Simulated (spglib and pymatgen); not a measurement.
Space group Pnma (No. 62); a = 11.3087 Å, b = 6.3677 Å, c = 5.2355 Å, α = 90.00°, β = 90.00°, γ = 90.00°

```tsv
atom	site	symmetry	x	y	z
Na	4b	-1	0.0000	0.0000	0.5000
Er	4c	.m.	0.2232	0.7500	0.0050
Ge	4c	.m.	0.0969	0.2500	0.9461
O	8d	1	0.1743	0.0403	0.7912
O	4c	.m.	0.0470	0.7500	0.1755
O	4c	.m.	0.1100	0.2500	0.2752
```

Expand the sites to the full conventional cell.

28 atoms, in fractional coordinates:

| atom | x | y | z |
|---|---|---|---|
| Na | 0.0000 | 0.0000 | 0.5000 |
| Na | 0.0000 | 0.5000 | 0.5000 |
| Na | 0.5000 | 0.0000 | 0.0000 |
| Na | 0.5000 | 0.5000 | 0.0000 |
| Er | 0.2232 | 0.7500 | 0.0050 |
| Er | 0.2768 | 0.2500 | 0.5050 |
| Er | 0.7232 | 0.7500 | 0.4950 |
| Er | 0.7768 | 0.2500 | 0.9950 |
| Ge | 0.0969 | 0.2500 | 0.9461 |
| Ge | 0.4031 | 0.7500 | 0.4461 |
| Ge | 0.5969 | 0.2500 | 0.5539 |
| Ge | 0.9031 | 0.7500 | 0.0539 |
| O | 0.1743 | 0.0403 | 0.7912 |
| O | 0.1743 | 0.4597 | 0.7912 |
| O | 0.3257 | 0.5403 | 0.2912 |
| O | 0.3257 | 0.9597 | 0.2912 |
| O | 0.6743 | 0.0403 | 0.7088 |
| O | 0.6743 | 0.4597 | 0.7088 |
| O | 0.8257 | 0.5403 | 0.2088 |
| O | 0.8257 | 0.9597 | 0.2088 |
| O | 0.0470 | 0.7500 | 0.1755 |
| O | 0.4530 | 0.2500 | 0.6755 |
| O | 0.5470 | 0.7500 | 0.3245 |
| O | 0.9530 | 0.2500 | 0.8245 |
| O | 0.1100 | 0.2500 | 0.2752 |
| O | 0.3900 | 0.7500 | 0.7752 |
| O | 0.6100 | 0.2500 | 0.2248 |
| O | 0.8900 | 0.7500 | 0.7248 |

The structure is the DFT-relaxed one (GGA, GGA+U or r2SCAN) of Materials Project entry mp-17487. Worked out with spglib and pymatgen to 0.01 Å.
